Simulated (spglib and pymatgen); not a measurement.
Film: FeNi, P4/mmm (No. 123), a = b = 2.5122 Å, c = 3.5308 Å, α = β = γ = 90.00°.

Substrate: GaAs, F-43m (No. 216), a = b = c = 5.7502 Å, α = β = γ = 90.00°; face (001).

### Question
Find a small coincidence cell for low-index faces of FeNi on GaAs (001), and its misfit.

### Answer
Several could match; the one computed here: lattice matching after Zur and McGill, cells up to 250 Å², about 3 % in length and 1 % in angle, strain as put on the film; geometry alone, chemistry at the interface ignored.

| film face | film meshes | substrate meshes | area (Å²) | side 1 (Å) | side 2 (Å) | angle (°) | strain 1 (%) | strain 2 (%) |
|---|---|---|---|---|---|---|---|---|
| (001) | 5 | 2 | 33.1 | 5.75 | 5.75 | 90.0 | +2.4 | +2.4 |
| (100) | 22 | 12 | 198.4 | 12.20 | 16.76 | 76.0 | -0.7 | +2.0 |
| (110) | 5 | 4 | 66.1 | 8.13 | 8.13 | 90.0 | +2.9 | +2.5 |
| (101) | 15 | 10 | 165.3 | 12.86 | 12.86 | 90.0 | +2.4 | -1.1 |

GaAs: Coordinates from mp-2534 of the Materials Project (computed, not measured).

The structure is the DFT-relaxed one (GGA, GGA+U or r2SCAN) of Materials Project entry mp-2213. Worked out with spglib and pymatgen to 0.01 Å.
